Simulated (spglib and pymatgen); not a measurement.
A powder of Cs$_{3}$ZnH$_{5}$ is tetragonal.

Simulated powder pattern, Cu Kα1, λ = 1.54056 Å (kinematic, ideal powder, no thermal factors, no anomalous dispersion; the 18 strongest lines at most, above 1 %, up to 2θ = 90°):

| 2θ (°) | I/Imax (%) |
|---|---|
| 21.05 | 13 |
| 25.20 | 53 |
| 26.05 | 100 |
| 29.23 | 30 |
| 30.63 | 23 |
| 32.74 | 29 |
| 34.36 | 11 |
| 42.85 | 18 |
| 44.45 | 11 |
| 45.71 | 9.1 |
| 45.93 | 17 |
| 46.44 | 9.9 |
| 49.14 | 12 |
| 49.92 | 16 |
| 50.81 | 12 |
| 58.41 | 8.7 |
| 59.70 | 7.6 |
| 74.31 | 9.0 |

Q: Assign Miller indices and find the cell.

A: Centring I, a = b = 8.248 Å, c = 12.213 Å, α = β = γ = 90.00°. Lines: 21.05° (112), 25.20° (211), 26.05° (202), 29.23° (004), 30.63° (220), 32.74° (213), 34.36° (310), 42.85° (224), 44.45° (215), 45.71° (314), 45.93° (411), 46.44° (402), 49.14° (332), 49.92° (206), 50.81° (413), 58.41° (424), 59.70° (415), 74.31° (622). The structure behind the pattern has space group I4/mcm (No. 140); the lines alone need not fix it.

The structure is the DFT-relaxed one (GGA, GGA+U or r2SCAN) of Materials Project entry mp-643702. Analysis: spglib and pymatgen, 0.01 Å.
